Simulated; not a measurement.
A series of runs on Al2Te3 (P1, 5 atoms in the cell)

```yaml
crystal:
  lattice:
    - [1.89357, 1.09325, 8.79013]
    - [-1.89357, 1.09325, 8.79013]
    - [0.00000, -2.18651, 8.79013]
  atoms:
    - { symbol: Al, position: [0.40315, 0.40330, 0.39000] }
    - { symbol: Al, position: [0.60042, 0.60408, 0.59836] }
    - { symbol: Te, position: [0.00192, 0.99619, 0.00265] }
    - { symbol: Te, position: [0.20500, 0.20564, 0.21342] }
    - { symbol: Te, position: [0.78950, 0.79079, 0.79557] }
```

Base run A: LDA (PW92), default PAW files made with PBE run with an electronic-structure code, self-consistent single point.

Its settings: basis.ecutwfc = 420 eV; kpoints.mp_grid.grid = 6 6 6; hamiltonian.xc = lda; hamiltonian.pseudopotentials = {kind: paw} (the program's default PAW files); scf.occupations.method = fermi_dirac; scf.occupations.width = 0.1 eV.

The starting cell was generated: these elements placed on a structure prototype, without a prior relaxation; it need not be a known phase or ordering of this composition. Its atoms were displaced at random. In the base run, with a pressure of about 10 GPa the cell is away from its equilibrium volume at this level. In the base run, forces exceed 1 eV/Å. The program's pressure includes its estimate of the finite-basis (Pulay) stress. The run gives no clean gap (levels at the Fermi energy touch, overlap or are partly filled at this smearing), which alone does not show that the compound is a metal.

Total energies depend on the potentials, the functional and any Hubbard or dispersion term, so they are compared only between runs that share all of them.

Run A gave: pressure (GPa) 9.73; largest force (eV/Å) 1.837; rough core time (s) 40.

Runs:
- B: magnetization.noncollinear: default → true; magnetization.spin_orbit: default → true [LDA (PW92) with spin-orbit coupling]
- C: hamiltonian.pseudopotentials: {kind: paw} (the program's default PAW files) → {kind: paw_fr}; magnetization.noncollinear: default → true; magnetization.spin_orbit: default → false
- D: hamiltonian.xc: lda → pbe; magnetization.noncollinear: default → true; magnetization.spin_orbit: default → true [PBE with spin-orbit coupling]

**Question.** What does run D change against A?

**Answer.** The pressure goes from 9.73 to 14.59 GPa and the largest force goes from 1.837 to 1.862 eV/Å.

**Question.** What does run B change against A?

**Answer.** The pressure goes from 9.73 to 9.88 GPa and the largest force goes from 1.837 to 1.826 eV/Å.

| run | pressure (GPa) | largest force (eV/Å) | rough core time (s) |
|---|---|---|---|
| A | 9.73 | 1.837 | 40 |
| B | 9.88 | 1.826 | 200 |
| C | 9.73 | 1.837 | 100 |
| D | 14.59 | 1.862 | 200 |

Keys are those of the program.
